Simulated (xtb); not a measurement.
Si(H)2(Cl)(OH) (ClH3OSi), SMILES [SiH2](Cl)O. All values are semi-empirical tight-binding results from xtb (GFN2-xTB unless named), good for trends rather than for accurate numbers. The structure is a stationary point at GFN2-xTB. Other conformers were not sampled.

```json
{
  "orbital_gap": "6.43 eV",
  "dipole_moment": "1.71 D",
  "zero_point_energy": "19.4 kcal/mol",
  "G − E(el) at 298.15 K (modified RRHO)": "2.1 kcal/mol",
  "static polarisability (D4 model)": "50.0 bohr³",
  "solvation energy, GFN2-xTB/ALPB(water)": "-4.2 kcal/mol",
  "solvation energy, GFN2-xTB/ALPB(ether)": "-5.0 kcal/mol"
}
```
